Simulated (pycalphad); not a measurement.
All values are pycalphad results on the COST 507 light-alloy database (1999) (1 atm), not direct measurements. No gas phase is included, though pure Mg and Zn would boil below 1450 K. The data set is of 1999 and partly superseded. The system is extrapolated from its subsystems; higher-order compounds may be missing. Diffusion is slow at the low end, where real alloys seldom reach equilibrium.

**Mg-0.3Zn-2.16Cr (at.%): equilibrium cooling sequence**

```csv
T (K),phases above,phases below
920.7,bcc + liquid,bcc + hcp + liquid
892.1,bcc + hcp + liquid,bcc + hcp
```

Changes were sought between steps of 40 K, so a narrower field can be missed. At the top of the range, 1450 K, the alloy is not yet fully liquid: it holds liquid + bcc.
